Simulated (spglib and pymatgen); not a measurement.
Simulated powder pattern, Co Kα, λ = 1.79026 Å (kinematic, ideal powder, no thermal factors, no anomalous dispersion; the 14 strongest lines at most, above 1 %, up to 2θ = 90°):

```
2θ (°)  I/Imax (%)
------  ----------
19.63          5.6
22.71           12
32.33          100
39.88           23
46.38           36
52.24          7.8
57.66           36
61.53          1.8
67.68           21
72.40          4.5
77.01           20
81.53          6.7
86.00          6.8
```

**Question.** Pick the candidate that matches the pattern.
A. Cs2KAsF6, Fm-3m (No. 225), a = b = c = 9.4111 Å, α = β = γ = 90.00°
B. Cs2KNiF6, Fm-3m (No. 225), a = b = c = 9.0933 Å, α = β = γ = 90.00°
C. Cs2KMnF6, I4/mmm (No. 139), a = b = 6.4221 Å, c = 9.5058 Å, α = β = γ = 90.00°
D. Cs2KAgF6, Fm-3m (No. 225), a = b = c = 9.4071 Å, α = β = γ = 90.00°

**Answer.** B, Cs2KNiF6, Fm-3m (No. 225), a = b = c = 9.0933 Å, α = β = γ = 90.00°

Other candidates: Cs2KAgF6, DFT-relaxed, Materials Project mp-13687; Cs2KAsF6, DFT-relaxed, Materials Project mp-1113137; Cs2KMnF6, DFT-relaxed, Materials Project mp-560861.

The structure is the DFT-relaxed one (GGA, GGA+U or r2SCAN) of Materials Project entry mp-557958. Worked out with spglib and pymatgen to 0.01 Å.
